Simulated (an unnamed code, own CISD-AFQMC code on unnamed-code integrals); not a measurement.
H2Ge, SMILES `[GeH2]` (lower singlet) (charge 0, multiplicity 1). This singlet lies 0.98 eV below the relaxed triplet at the level composite: frozen-core CCSD(T) with HF/cc-pV5Z and the correlation energy extrapolated as X^-3 from cc-pVQZ and cc-pV5Z, plus phaseless AFQMC minus CCSD(T) in cc-pVTZ // PBE0-D3(BJ)/def2-TZVP (unnamed code).

Cartesian coordinates (Å):
```xyz
3

Ge    -0.0009     0.7474     0.0000
H     -1.1333    -0.3750     0.0000
H      1.1342    -0.3724     0.0000
```
Charge 0, multiplicity 1.

Frozen-core correlation energies in cc-pVTZ at a geometry from PBE0-D3(BJ)/def2-TZVP, on an HF energy of -2076.51571 Ha (<S^2> = 0.00, restricted and unstable towards unrestricted orbitals). Wave-function levels are from the unnamed code, the walk from an own CISD-AFQMC code on the unnamed code integrals (time step 0.005/Ha, trial state from CCSD amplitudes, largest double 0.08).

```csv
level,correlation energy (mHa)
MP2,-179.3
CCSD,-201.4
CCSD(T),-209.0
```

### Question
What correlation energy does phaseless AFQMC give, and where does it lie among these levels?

### Answer
-209.2 ± 0.1 mHa (one standard error). AFQMC minus each level: MP2 -29.9 mHa, CCSD -7.8 mHa, CCSD(T) -0.2 mHa.
